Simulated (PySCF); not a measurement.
Gas-phase reaction: H3SiPH2 + 2 PH2 = 3 PH3 + Si

Energies from PySCF, thermal terms from the rigid-rotor harmonic-oscillator model, ideal gas at 1 bar. † marks an energy on the PBE0/def2-TZVP geometry and frequencies. MP2 freezes the core. Open shells (unrestricted): PH2 (multiplicity 2), Si (multiplicity 3); the rest are closed-shell singlets. Spin-orbit splitting is ignored; it lowers the true energy and changes the entropy of Si. PH2: computed as isolated molecules; such fragments, hydroxides, amides, oligomers or adducts are transient or little studied in the gas. MP2 isn't extrapolated to the basis-set limit.

HF/def2-TZVP† gives ΔH°(298 K) = 171 kJ.

Task: What do PBE0/def2-QZVP†, MP2/def2-TZVPP†, BLYP/def2-TZVP† give?

Result: PBE0/def2-QZVP†: 187 kJ; MP2/def2-TZVPP†: 172 kJ; BLYP/def2-TZVP†: 162 kJ. For scale, ΔH°(298 K) is 171 kJ at this level, 171 kJ at ωB97M-V/def2-TZVP†, and runs from 151 to 229 kJ over the 20 levels computed.
